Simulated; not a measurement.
A self-consistent single point of PtS (P4_2/m, 16 atoms in the cell) with the unnamed code.

Computed with r2SCAN, default PAW files made with PBE (plane waves; the unnamed code).

```
PtS
1.0
    6.45204     0.00000     0.00000
    0.00000     6.45204     0.00000
    0.00000     0.00000     6.61852
Pt S
8 8
Direct
  0.00000   0.00000   0.25000
  0.00000   0.00000   0.75000
  0.00000   0.50000   0.50000
  0.50000   0.00000   0.00000
  0.52855   0.25587   0.50000
  0.47145   0.74413   0.50000
  0.74413   0.52855   0.00000
  0.25587   0.47145   0.00000
  0.80604   0.30705   0.27331
  0.19396   0.69295   0.72669
  0.69295   0.80604   0.77331
  0.30705   0.19396   0.22669
  0.19396   0.69295   0.27331
  0.80604   0.30705   0.72669
  0.30705   0.19396   0.77331
  0.69295   0.80604   0.22669
```

Reference input (self-consistent single point, DFT, r2SCAN, plane waves, default PAW files made with PBE): basis.ecutwfc = 500 eV; kpoints.mp_grid.grid = 3 3 3; hamiltonian.xc = r2scan; hamiltonian.pseudopotentials = {kind: paw} (the program's default PAW files); scf.occupations.method = gaussian; scf.occupations.width = 0.1 eV. This run's input differs from it in these lines:

Input for the unnamed code:
```diff
@@ -25,3 +25,3 @@
 kpoints:
-  mp_grid: { grid: [3, 3, 3] }
+  mp_grid: { grid: [6, 6, 6] }
 hamiltonian:
```

The program printed (abridged):

```
SCF iter   1: F=—  HF=-107548.904434 eV  |F-HF|=—  |Δ(HF+E_count)|=         —  Δρ=1.18e-2  dr2=4.34e-1  dr2_τ=4.82e-1  ethr=1.77e-3  ⟨swp⟩=5.1  Hψ=19073  notcnv=0  defer=153
all-band conjugate gradients solve this SCF's bands
preconditioner: auto → Resta (q_TF=auto, 2.569 Å⁻¹)
SCF iter   2: F=—  HF=-107548.982563 eV  |F-HF|=—  |Δ(HF+E_count)|=   7.81e-2  Δρ=5.38e-3  dr2=3.32e-2  dr2_τ=1.48e-2  ethr=2.26e-4  ⟨swp⟩=2.0  Hψ=8391  notcnv=0  defer=538
   [... lines left out ...]
SCF iter   6: F=—  HF=-107548.988054 eV  |F-HF|=—  |Δ(HF+E_count)|=   2.45e-6  Δρ=4.33e-5  dr2=6.68e-6  dr2_τ=2.24e-7  ethr=5.41e-8  ⟨swp⟩=2.0  Hψ=5934  notcnv=0  defer=538
SCF iter   7: F=—  HF=-107548.988084 eV  |F-HF|=—  |Δ(HF+E_count)|=   3.03e-5  Δρ=1.06e-5  dr2=4.71e-7  dr2_τ=2.15e-8  ethr=3.48e-9  ⟨swp⟩=2.0  Hψ=6345  notcnv=0  defer=538
SCF iter   8: F=-107548.988084 eV  HF=-107548.988084 eV  |F-HF|=5.08e-8  |Δ(HF+E_count)|=   1.06e-7  Δρ=4.63e-6  dr2=8.14e-8  dr2_τ=1.50e-8  ethr=5.21e-11  ⟨swp⟩=10.0  Hψ=23331  notcnv=0
SCF 1 converged in 8 iterations: F = -107548.988084 eV  dr2 = 8.14e-8
Free energy (F): -107548.988084 eV
Internal energy: -107548.988079 eV  (E = F + TS)
E sigma→0 (E₀):  -107548.988082 eV
Entropy (-TS):   -0.000006 eV (-0.000 meV/atom)
Fermi energy:    13.782856 eV
--- Forces (eV/Å), atoms counted from 1 ---
  atom   1  Pt     0.00000000     0.00000000     0.00000000
  atom   2  Pt     0.00000000     0.00000000     0.00000000
  atom   3  Pt     0.00000000     0.00000000     0.00000000
  atom   4  Pt     0.00000000    -0.00000000     0.00000000
  atom   5  Pt     0.02600072    -0.01533478     0.00000000
  atom   6  Pt    -0.02600072     0.01533478     0.00000000
  atom   7  Pt     0.01533478     0.02600072     0.00000000
  atom   8  Pt    -0.01533478    -0.02600072     0.00000000
   [... lines left out ...]
  atom  16  S     -0.00715521     0.01096264     0.01224018
--- Stress (GPa, compression-positive) ---
       -0.196778      -0.000000       0.000000
        0.000000      -0.196778       0.000000
        0.000000       0.000000      -0.148036
  P = ⅓ Tr σ = -0.1805 GPa (-1.805 kbar)
  The stress holds the Pulay correction. Without it, at fixed plane waves, as pw.x and ABINIT print it: P = -0.2295 GPa
```

The run converged in 8 iterations. Against the reference run the free energy is nearly the same (within 1 meV/atom), the pressure hardly changes (-0.14 to -0.18 GPa), the largest force moves little (0.033 to 0.030 eV/Å) and the gap on the mesh goes from 0.490 to 0.461 eV.

The starting cell comes from a database of computed structures (which also holds hypothetical and non-ambient phases and stackings), without a prior relaxation at this level. Spin-orbit coupling is off. The unnamed code's pressure includes its estimate of the finite-basis (Pulay) stress.

Cost on one core of a shared machine: roughly 2 min.
